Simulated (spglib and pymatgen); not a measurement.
Input:

```cif
data_Ca2Sn2
_chemical_formula_sum 'Ca2 Sn2'
_space_group_name_H-M_alt 'P 1'
_space_group_IT_number 1
_cell_length_a 6.23945
_cell_length_b 6.23945
_cell_length_c 4.38321
_cell_angle_alpha 90.000
_cell_angle_beta 90.000
_cell_angle_gamma 134.482
loop_
_space_group_symop_operation_xyz
  'x, y, z'
loop_
_atom_site_label
_atom_site_type_symbol
_atom_site_fract_x
_atom_site_fract_y
_atom_site_fract_z
_atom_site_occupancy
Ca1 Ca 0.13331 0.86669 0.75000 1
Ca2 Ca 0.86669 0.13331 0.25000 1
Sn1 Sn 0.41565 0.58435 0.75000 1
Sn2 Sn 0.58435 0.41565 0.25000 1
```

**Question.** Find the space group, the conventional cell and the occupied Wyckoff positions.

**Answer.** Orthorhombic, point group mmm, Pearson symbol oS8; the primitive cell holds 4 atoms. Sites, in one of the equivalent choices of origin:

Space group Cmcm (No. 63); a = 4.828 Å, b = 11.507 Å, c = 4.383 Å, α = 90.00°, β = 90.00°, γ = 90.00°

```tsv
atom	site	symmetry	x	y	z
Ca	4c	m2m	0.0000	0.1333	0.7500
Sn	4c	m2m	0.0000	0.5843	0.2500
```

Coordinates from mp-2450 of the Materials Project (computed, not measured). By spglib and pymatgen, symprec 0.01 Å.
